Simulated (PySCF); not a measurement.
Constitutional and geometric isomers with formula C3H4O. Isolated molecules, 0 K electronic values unless said otherwise. One relaxed conformer stands for each flexible species; it need not be the lowest. Strings in code marks are SMILES.

The HOMO–LUMO gap from two functionals at the same geometries (M06-2X/def2-TZVP), both in PySCF: PBE-D3(BJ)/def2-TZVP and B3LYP-D3(BJ)/def2-TZVP. B3LYP has the VWN-RPA correlation part, as in Gaussian. 

```csv
species,PBE-D3(BJ)/def2-TZVP (eV),B3LYP-D3(BJ)/def2-TZVP (eV)
`C#COC`,5.99,7.70
`C=C=CO`,4.08,5.88
`C=CC=O` (C–C–C–O torsion 180°),3.05,5.26
`CC=C=O`,3.45,5.33
```

Over these rows, drawn at random from the members with no instability flagged (it was tested for open shells, ions and some series alone), PBE minus B3LYP-D3(BJ): mean -1.90 eV, from -2.21 eV to -1.71 eV.
